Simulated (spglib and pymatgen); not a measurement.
Simulated powder pattern, Cu Kα, λ = 1.54184 Å (kinematic, ideal powder, no thermal factors, no anomalous dispersion; the 14 strongest lines at most, above 1 %, up to 2θ = 90°):

```json
[
 {"2θ (°)": "8.78", "I/Imax (%)": "39"},
 {"2θ (°)": "17.61", "I/Imax (%)": "11"},
 {"2θ (°)": "29.43", "I/Imax (%)": "100"},
 {"2θ (°)": "34.10", "I/Imax (%)": "9.2"},
 {"2θ (°)": "35.65", "I/Imax (%)": "12"},
 {"2θ (°)": "36.05", "I/Imax (%)": "48"},
 {"2θ (°)": "40.39", "I/Imax (%)": "9.5"},
 {"2θ (°)": "47.52", "I/Imax (%)": "28"},
 {"2θ (°)": "50.45", "I/Imax (%)": "7.6"},
 {"2θ (°)": "56.88", "I/Imax (%)": "16"},
 {"2θ (°)": "60.79", "I/Imax (%)": "15"},
 {"2θ (°)": "61.06", "I/Imax (%)": "10"},
 {"2θ (°)": "77.19", "I/Imax (%)": "13"},
 {"2θ (°)": "80.84", "I/Imax (%)": "9.3"}
]
```

**Question.** Which structure gives this pattern?
A. TlBr, Pm-3m (No. 221), a = b = c = 3.9999 Å, α = β = γ = 90.00°
B. Tb6Br7, C2/m (No. 12), a = 21.0449 Å, b = 3.7961 Å, c = 11.7734 Å, α = γ = 90.00°, β = 123.86°
C. TbBr, R-3m, hexagonal axes (No. 166), a = b = 3.8270 Å, c = 30.2246 Å, α = β = 90.00°, γ = 120.00°
D. TbHg, Pm-3m (No. 221), a = b = c = 3.7113 Å, α = β = γ = 90.00°

**Answer.** C, TbBr, R-3m, hexagonal axes (No. 166), a = b = 3.8270 Å, c = 30.2246 Å, α = β = 90.00°, γ = 120.00°

Other candidates: TbHg, DFT-relaxed, Materials Project mp-2054; TlBr, DFT-relaxed, Materials Project mp-22875; Tb6Br7, DFT-relaxed, Materials Project mp-30985.

Structure: Materials Project mp-27924, relaxed with DFT. Worked out with spglib and pymatgen to 0.01 Å.
